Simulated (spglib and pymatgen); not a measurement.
**Cs(AsRu)₂: one structure**

Space group I4/mmm (No. 139); a = b = 4.0641 Å, c = 14.8009 Å, α = β = γ = 90.00°

```tsv
atom	site	symmetry	x	y	z
Cs	2a	4/mmm	0.0000	0.0000	0.0000
As	4e	4mm	0.0000	0.0000	0.3388
Ru	4d	-4m2	0.0000	0.5000	0.2500
```

Q: List the spots of the zero-order Laue zone for the beam along [111].

A: one of each Friedel pair, out to 0.79 1/Å (kinematic intensities, thin crystal, no double diffraction; above 0.5 % of the strongest):

| hkl | g (1/Å) | d (Å) | I (%) |
|---|---|---|---|
| 1 0 -1 | 0.255 | 3.919 | 4.9 |
| 0 1 -1 | 0.255 | 3.919 | 4.9 |
| 1 -1 0 | 0.348 | 2.874 | 10 |
| 1 1 -2 | 0.373 | 2.679 | 95 |
| 2 0 -2 | 0.510 | 1.960 | 18 |
| 0 2 -2 | 0.510 | 1.960 | 18 |
| 2 -1 -1 | 0.554 | 1.804 | 1.4 |
| 1 -2 1 | 0.554 | 1.804 | 1.4 |
| 2 1 -3 | 0.586 | 1.705 | 47 |
| 1 2 -3 | 0.586 | 1.705 | 47 |
| 2 -2 0 | 0.696 | 1.437 | 100 |
| 2 2 -4 | 0.747 | 1.339 | 21 |
| 3 0 -3 | 0.765 | 1.306 | 26 |
| 0 3 -3 | 0.765 | 1.306 | 26 |
| 3 -1 -2 | 0.790 | 1.266 | 23 |
| 1 -3 2 | 0.790 | 1.266 | 23 |

Structure: Materials Project mp-570837, relaxed with DFT. (spglib and pymatgen; tolerance 0.01 Å.)
